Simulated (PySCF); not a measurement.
Gas-phase reaction: 2 SiHCl2 + 2 SiH4 + SiCl ⇌ 5 SiH2Cl

Method: PySCF energies plus ideal-gas RRHO corrections (1 bar). † marks an energy on the PBE0/def2-TZVP geometry and frequencies. MP2 freezes the core. Open shells (unrestricted): SiHCl2 (multiplicity 2), SiCl (multiplicity 2, electronic degeneracy 4), SiH2Cl (multiplicity 2); the rest are closed-shell singlets. Spin-orbit splitting is ignored; it lowers the true energy and changes the entropy of SiCl. B3LYP is the form with VWN-RPA correlation. SiHCl2, SiH2Cl: computed as isolated molecules; such fragments, hydroxides, amides, oligomers or adducts are transient or little studied in the gas. MP2 isn't extrapolated to the basis-set limit; its ΔH°(298 K) is 210.6 kJ in def2-SVP and 213.0 kJ in def2-TZVPP. The harmonic model lacks anharmonicity and excited electronic states, which grow with temperature; levels with a mode under 35 cm⁻¹ are left out.

| level | ΔE electronic, kJ | ΔH°(298 K), kJ | ΔS°(298 K), J/K | ΔG°(2000 K), kJ |
|---|---|---|---|---|
| B3LYP/def2-TZVP† | 224 | 216 | 70 | 76 |
| HF/def2-TZVP† | 152 | 144 | 70 | 4 |
| M06-2X/def2-TZVP† | 212 | 204 | 70 | 63 |
| MP2/def2-SVP† | 219 | 211 | 70 | 70 |
| PBE0/def2-QZVP† | 202 | 194 | 70 | 54 |
| r2SCAN/def2-TZVP† | 189 | 181 | 70 | 41 |
| ωB97M-V/def2-TZVP† | 248 | 239 | 70 | 99 |
ΔH° is lowest at HF/def2-TZVP† and highest at ωB97M-V/def2-TZVP†. No reference value is set beside these.
